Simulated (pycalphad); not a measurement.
Computed with pycalphad from the COST 507 light-alloy database (1999), at 1 atm. The data set is of 1999 and partly superseded. Phase fractions are per mole of atoms.

**Question.** Give the equilibrium state of Zn-5.433Al (wt.%) at 600 K.

**Answer.** HCP_ZN, fraction 0.704, with 0.94 Al wt.%; FCC_A1, fraction 0.296, with 18.8 Al wt.%.

FCC_A1 is fcc; HCP_ZN is hcp (Zn).
